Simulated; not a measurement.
Bond stretch in HF, singlet.

Computed with: UCCSDT = unnamed code with CCSDT on UHF/cc-pVDZ, frozen core; NEVPT2 = SC NEVPT2 on CASSCF(8,5)/cc-pVDZ, frozen core; RKS-PBE0 = restricted PBE0/cc-pVDZ run with an electronic-structure code.

Energies are in eV, each relative to the lowest point of its own curve between 0.74 and 1.11 Å, where full CI is lowest.

```json
[
 {"R / Å": "0.64", "UCCSDT": "5.255", "NEVPT2": "5.322", "RKS-PBE0": "5.249"},
 {"R / Å": "0.69", "UCCSDT": "3.026", "NEVPT2": "3.077", "RKS-PBE0": "3.031"},
 {"R / Å": "0.74", "UCCSDT": "1.594", "NEVPT2": "1.631", "RKS-PBE0": "1.605"},
 {"R / Å": "0.77", "UCCSDT": "1.015", "NEVPT2": "1.044", "RKS-PBE0": "1.027"},
 {"R / Å": "0.81", "UCCSDT": "0.488", "NEVPT2": "0.508", "RKS-PBE0": "0.499"},
 {"R / Å": "0.83", "UCCSDT": "0.309", "NEVPT2": "0.325", "RKS-PBE0": "0.319"},
 {"R / Å": "0.86", "UCCSDT": "0.127", "NEVPT2": "0.137", "RKS-PBE0": "0.134"},
 {"R / Å": "0.89", "UCCSDT": "0.029", "NEVPT2": "0.034", "RKS-PBE0": "0.033"},
 {"R / Å": "0.92", "UCCSDT": "0.000", "NEVPT2": "0.000", "RKS-PBE0": "0.000"},
 {"R / Å": "0.95", "UCCSDT": "0.025", "NEVPT2": "0.022", "RKS-PBE0": "0.021"},
 {"R / Å": "1.00", "UCCSDT": "0.160", "NEVPT2": "0.154", "RKS-PBE0": "0.149"},
 {"R / Å": "1.04", "UCCSDT": "0.329", "NEVPT2": "0.322", "RKS-PBE0": "0.312"},
 {"R / Å": "1.11", "UCCSDT": "0.707", "NEVPT2": "0.704", "RKS-PBE0": "0.684"},
 {"R / Å": "1.18", "UCCSDT": "1.146", "NEVPT2": "1.152", "RKS-PBE0": "1.122"},
 {"R / Å": "1.28", "UCCSDT": "1.804", "NEVPT2": "1.830", "RKS-PBE0": "1.793"},
 {"R / Å": "1.40", "UCCSDT": "2.567", "NEVPT2": "2.622", "RKS-PBE0": "2.600"},
 {"R / Å": "1.54", "UCCSDT": "3.349", "NEVPT2": "3.444", "RKS-PBE0": "3.482"},
 {"R / Å": "1.75", "UCCSDT": "—", "NEVPT2": "4.385", "RKS-PBE0": "4.632"},
 {"R / Å": "1.92", "UCCSDT": "—", "NEVPT2": "4.895", "RKS-PBE0": "5.407"},
 {"R / Å": "2.19", "UCCSDT": "—", "NEVPT2": "5.350", "RKS-PBE0": "6.380"},
 {"R / Å": "2.58", "UCCSDT": "—", "NEVPT2": "5.591", "RKS-PBE0": "7.345"},
 {"R / Å": "2.99", "UCCSDT": "—", "NEVPT2": "5.658", "RKS-PBE0": "7.970"}
]
```

At the longest distance, 2.99 Å, RKS-PBE0 lies highest above its minimum (7.970 eV) and NEVPT2 lowest (5.658 eV).

A dash means that the run gave no value there, or that the column was ended at a point which the program doubted or which failed a test of continuity chosen for this set; such a test can also cut sound points.

The unrestricted determinant behind UCCSDT is spin-contaminated at 1.40 to 2.99 Å (<S²> up to 1.0, against 0.00 for a pure singlet). The restricted form behind RKS-PBE0 keeps the bonding electrons paired and can't separate into open-shell fragments.
